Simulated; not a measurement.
C2H5S, charge -1, singlet, at the geometry of the source list (a gas-phase anion, which may not be bound at this level); the program with PBE0/6-31G**.

Here is a job for the program.
Input for the program:
```yaml
crystal:
  periodic: [false, false, false]
  atoms:
    - {symbol: C, position_ang: [1.29149300, 0.27003000, 0.00000000]}
    - {symbol: C, position_ang: [-0.22285000, 0.41703000, 0.00000000]}
    - {symbol: S, position_ang: [-0.97891800, -1.24066600, 0.00000000]}
    - {symbol: H, position_ang: [-2.25819600, -0.83712000, 0.00000000]}
    - {symbol: H, position_ang: [-0.54782000, 0.96710000, 0.88579300]}
    - {symbol: H, position_ang: [-0.54782000, 0.96710000, -0.88579300]}
    - {symbol: H, position_ang: [1.63205400, -0.27173700, 0.88549400]}
    - {symbol: H, position_ang: [1.63205400, -0.27173700, -0.88549400]}
basis:
  gaussian:
    orbitals: 6-31G__.json
hamiltonian:
  xc: pbe0
total_charge: -1
accuracy: high
```
The basis file holds 6-31G** in the JSON format of the Basis Set Exchange.

The log (banner, timings and long lists left out):

```
Functional definition: PBE0
1702 factors; integrals over basis functions are off by at most 3.9e-9 eV
mean field evaluation 1: about -12979.0085 eV, gradient 3.2e1 eV
mean field evaluation 2: about -12961.6006 eV, gradient 7.4e1 eV
mean field evaluation 4: about -12981.6682 eV, gradient 3.6e0 eV
mean field evaluation 8: about -12981.8030 eV, gradient 5.8e-1 eV
mean field evaluation 16: about -12981.8042 eV, gradient 1.6e-4 eV
mean field -12981.80416949 eV, -477.0725038458 hartree, gradient 5.4e-8 eV, S^2 0.000000; 0 other end points of the search recorded, 0 dependent functions left out
reference -12981.80417139 eV, -477.0725039155 hartree; 17, 17 occupied and 57, 57 virtual orbitals, 1702 factors
Total energy: -12981.80417139 eV, -477.0725039155 hartree
```
